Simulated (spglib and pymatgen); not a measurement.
# NdMgNi₄ structure problem

Here is the system:

```yaml
crystal:
  lattice:
    - [0.00000, 3.51289, 3.51289]
    - [3.51289, 0.00000, 3.51289]
    - [3.51289, 3.51289, 0.00000]
  atoms:
    - { symbol: Nd, position: [0.00000, 0.00000, 0.00000] }
    - { symbol: Mg, position: [0.25000, 0.25000, 0.25000] }
    - { symbol: Ni, position: [0.13007, 0.62331, 0.62331] }
    - { symbol: Ni, position: [0.62331, 0.13007, 0.62331] }
    - { symbol: Ni, position: [0.62331, 0.62331, 0.13007] }
    - { symbol: Ni, position: [0.62331, 0.62331, 0.62331] }
```

### Question
Reduce this cell to its standard setting and name the space group.

### Answer
Cubic, point group -43m, Pearson symbol cF24; the primitive cell holds 6 atoms. Sites, in one of the equivalent choices of origin:

Space group F-43m (No. 216); a = b = c = 7.0258 Å, α = β = γ = 90.00°

```csv
atom,site,symmetry,x,y,z
Nd,4a,-43m,0.0000,0.0000,0.0000
Mg,4d,-43m,0.7500,0.7500,0.7500
Ni,16e,.3m,0.3767,0.3767,0.3767
```

Coordinates from mp-11194 of the Materials Project (computed, not measured). Worked out with spglib and pymatgen to 0.01 Å.
